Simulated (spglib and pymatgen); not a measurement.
## Sr(GeAu)₂: a form to analyse

Space group I4/mmm (No. 139); a = 4.551 Å, b = 4.551 Å, c = 10.352 Å, α = 90.00°, β = 90.00°, γ = 90.00°

| atom | site | symmetry | x | y | z |
|---|---|---|---|---|---|
| Sr | 2a | 4/mmm | 0.0000 | 0.0000 | 0.0000 |
| Ge | 4e | 4mm | 0.0000 | 0.0000 | 0.3787 |
| Au | 4d | -4m2 | 0.0000 | 0.5000 | 0.2500 |

Task: List the spots of the zero-order Laue zone for the beam along [110].

Result: one of each Friedel pair, out to 0.77 1/Å (kinematic intensities, thin crystal, no double diffraction; above 0.5 % of the strongest):

```
hkl      g (1/Å)  d (Å)  I (%)
-------  -------  -----  -----
002        0.193  5.176     22
1 -1 2     0.366  2.733    100
1 -1 -2    0.366  2.733    100
004        0.386  2.588     31
1 -1 4     0.496  2.017     51
1 -1 -4    0.496  2.017     51
006        0.580  1.725     16
2 -2 0     0.622  1.609     81
2 -2 2     0.651  1.536     10
2 -2 -2    0.651  1.536     10
1 -1 6     0.658  1.521     34
1 -1 -6    0.658  1.521     34
2 -2 4     0.732  1.366     12
2 -2 -4    0.732  1.366     12
008        0.773  1.294     51
```

Coordinates from mp-13918 of the Materials Project (computed, not measured). (spglib and pymatgen; tolerance 0.01 Å.)
